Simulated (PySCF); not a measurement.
Gas-phase reaction: 3 CH2F + CH3C(CH3)2CH3 = 3 CHF + 5 CH3

Energies from PySCF, thermal terms from the rigid-rotor harmonic-oscillator model, ideal gas at 1 bar. † marks an energy on the PBE0/def2-TZVP geometry and frequencies; other levels use their own. CCSD(T) freezes the core. 6-31G* has spherical d functions here. Open shells (unrestricted): CH2F (multiplicity 2), CH3 (multiplicity 2); the rest are closed-shell singlets. B3LYP is the form with VWN-RPA correlation. CH2F, CHF: computed as isolated molecules; such fragments, hydroxides, amides, oligomers or adducts are transient or little studied in the gas. CCSD(T) isn't extrapolated to the basis-set limit. The harmonic model lacks anharmonicity and excited electronic states, which grow with temperature; levels with a mode under 35 cm⁻¹ are left out. Internal rotation in CH3C(CH3)2CH3 is treated as a harmonic vibration of one conformer, which makes the entropy rough.

ΔH° and ΔS° at 298 K: B3LYP/6-31G* 1417 kJ, 636 J/K; B3LYP/def2-TZVP† 1369 kJ, 629 J/K; CCSD(T)/def2-SVP† 1425 kJ, 629 J/K; HF/6-31G* 1155 kJ, 656 J/K; M06-2X/def2-TZVP† 1458 kJ, 629 J/K.

### Question
With the heat capacities included, give log10 K (1 bar) at 500, 1000, 1200, 1400, 2500 K from B3LYP/6-31G*, B3LYP/def2-TZVP†, CCSD(T)/def2-SVP†, HF/6-31G*, M06-2X/def2-TZVP†.

### Answer
```json
[
 {"T (K)": "500", "B3LYP/6-31G*": "-114.5", "B3LYP/def2-TZVP†": "-109.9", "CCSD(T)/def2-SVP†": "-115.8", "HF/6-31G*": "-86.0", "M06-2X/def2-TZVP†": "-119.2"},
 {"T (K)": "1000", "B3LYP/6-31G*": "-40.1", "B3LYP/def2-TZVP†": "-38.1", "CCSD(T)/def2-SVP†": "-41.0", "HF/6-31G*": "-25.0", "M06-2X/def2-TZVP†": "-42.7"},
 {"T (K)": "1200", "B3LYP/6-31G*": "-27.8", "B3LYP/def2-TZVP†": "-26.2", "CCSD(T)/def2-SVP†": "-28.7", "HF/6-31G*": "-14.9", "M06-2X/def2-TZVP†": "-30.1"},
 {"T (K)": "1400", "B3LYP/6-31G*": "-19.0", "B3LYP/def2-TZVP†": "-17.8", "CCSD(T)/def2-SVP†": "-19.9", "HF/6-31G*": "-7.7", "M06-2X/def2-TZVP†": "-21.1"},
 {"T (K)": "2500", "B3LYP/6-31G*": "3.6", "B3LYP/def2-TZVP†": "4.0", "CCSD(T)/def2-SVP†": "2.8", "HF/6-31G*": "10.8", "M06-2X/def2-TZVP†": "2.1"}
]
```
